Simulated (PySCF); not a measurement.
Gas-phase reaction: C₃H₃ (propargyl) ⇌ 2 C + CH₃

Method: PySCF energies plus ideal-gas RRHO corrections (1 bar). 'Table' is the NASA 1993 thermochemical table (part measured, part estimated). † marks an energy on the PBE0/def2-TZVP geometry and frequencies; other levels use their own. MP2 freezes the core. 6-31G* has spherical d functions here. Open shells (unrestricted): C₃H₃ (propargyl) (multiplicity 2), C (multiplicity 3, electronic degeneracy 9), CH₃ (multiplicity 2). Spin-orbit splitting is ignored; it lowers the true energy and changes the entropy of C. B3LYP is the form with VWN-RPA correlation. MP2 isn't extrapolated to the basis-set limit; its ΔH°(298 K) is 1193.7 kJ in def2-SVP and 1209.8 kJ in def2-TZVPP. The harmonic model lacks anharmonicity and excited electronic states, which grow with temperature; levels with a mode under 35 cm⁻¹ are left out. The table's entry may be an old estimate for C₃H₃ (propargyl) (not checked at source). Warning, spin contamination: C₃H₃ (propargyl) (HF/6-31G*, MP2/def2-TZVPP†).

ΔH° and ΔS° at 298 K: table 1234 kJ, 257 J/K; B3LYP/6-31G* 1219 kJ, 257 J/K; HF/6-31G* 847 kJ, 260 J/K; MP2/def2-TZVPP† 1210 kJ, 257 J/K.

**Question.** With the heat capacities included, give log10 K at 500, 600, 1200, 1800, 2000 K for each.

**Answer.** 
```json
[
 {"T (K)": "500", "table": "-115.4", "B3LYP/6-31G*": "-113.8", "HF/6-31G*": "-74.8", "MP2/def2-TZVPP†": "-112.9"},
 {"T (K)": "600", "table": "-93.9", "B3LYP/6-31G*": "-92.6", "HF/6-31G*": "-60.0", "MP2/def2-TZVPP†": "-91.8"},
 {"T (K)": "1200", "table": "-40.0", "B3LYP/6-31G*": "-39.4", "HF/6-31G*": "-23.0", "MP2/def2-TZVPP†": "-38.9"},
 {"T (K)": "1800", "table": "-22.1", "B3LYP/6-31G*": "-21.7", "HF/6-31G*": "-10.7", "MP2/def2-TZVPP†": "-21.4"},
 {"T (K)": "2000", "table": "-18.5", "B3LYP/6-31G*": "-18.1", "HF/6-31G*": "-8.2", "MP2/def2-TZVPP†": "-17.9"}
]
```
Ten kJ in ΔG° is worth 1.04 decades in K at 500 K and 0.26 at 2000 K. Holding ΔH° and ΔS° at their 298 K values would give -18.8 (table), -18.4 (B3LYP/6-31G*), -8.5 (HF/6-31G*) at 2000 K.
